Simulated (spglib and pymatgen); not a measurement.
**Sr3(FeO3)2: one structure**

```
CELL_PARAMETERS angstrom
     -1.94590     1.94590    10.00214
      1.94590    -1.94590    10.00214
      1.94590     1.94590   -10.00214
ATOMIC_POSITIONS crystal
  Sr 0.68010 0.68010 0.00000
  Sr 0.31990 0.31990 0.00000
  Sr 0.50000 0.50000 0.00000
  Fe 0.89878 0.89878 0.00000
  Fe 0.10122 0.10122 0.00000
  O  0.80400 0.80400 0.00000
  O  0.19600 0.19600 0.00000
  O  0.41499 0.91499 0.50000
  O  0.58501 0.08501 0.50000
  O  0.91499 0.41499 0.50000
  O  0.08501 0.58501 0.50000
```

Q: Write the same structure as an XYZ file.

A: 
```xyz
11
Lattice="-1.9459 1.9459 10.0021 1.9459 -1.9459 10.0021 1.9459 1.9459 -10.0021" Properties=species:S:1:pos:R:3 pbc="T T T"
Sr     0.0000     0.0000    13.6049
Sr     0.0000     0.0000     6.3994
Sr     0.0000     0.0000    10.0021
Fe     0.0000     0.0000    17.9794
Fe     0.0000     0.0000     2.0248
O      0.0000     0.0000    16.0834
O      0.0000     0.0000     3.9208
O      1.9459     0.0000     8.3016
O      0.0000     1.9459     1.7006
O      0.0000     1.9459     8.3016
O      1.9459     0.0000     1.7006
```

The structure is the DFT-relaxed one (GGA, GGA+U or r2SCAN) of Materials Project entry mp-18924. Analysis: spglib and pymatgen, 0.01 Å.
